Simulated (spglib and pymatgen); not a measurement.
Space group Pmmm (No. 47); a = 4.667 Å, b = 4.702 Å, c = 9.374 Å, α = 90.00°, β = 90.00°, γ = 90.00°

```tsv
atom	site	symmetry	x	y	z
Tb	2q	mm2	0.0000	0.0000	0.2451
In	2t	mm2	0.5000	0.5000	0.2517
In	1g	mmm	0.0000	0.5000	0.5000
Sn	1e	mmm	0.0000	0.5000	0.0000
Sn	1d	mmm	0.5000	0.0000	0.5000
Sn	1b	mmm	0.5000	0.0000	0.0000
```

What layers does a cut along (100) meet, and what is the surface unit cell?

Surface mesh 4.702 Å × 9.374 Å, angle 90.0°, area 44.07 Å². The stacking repeats (up to a lateral shift) every 4.667 Å. Layers (atoms within 0.1 Å grouped), per mesh:

| layer | height (Å) | atoms | gap to next (Å) |
|---|---|---|---|
| 1 | 0.00 | In Sn Tb2 | 2.33 |
| 2 | 2.33 | In2 Sn2 | 2.33 |

Structure: Materials Project mp-1217728, relaxed with DFT. Worked out with spglib and pymatgen to 0.01 Å.
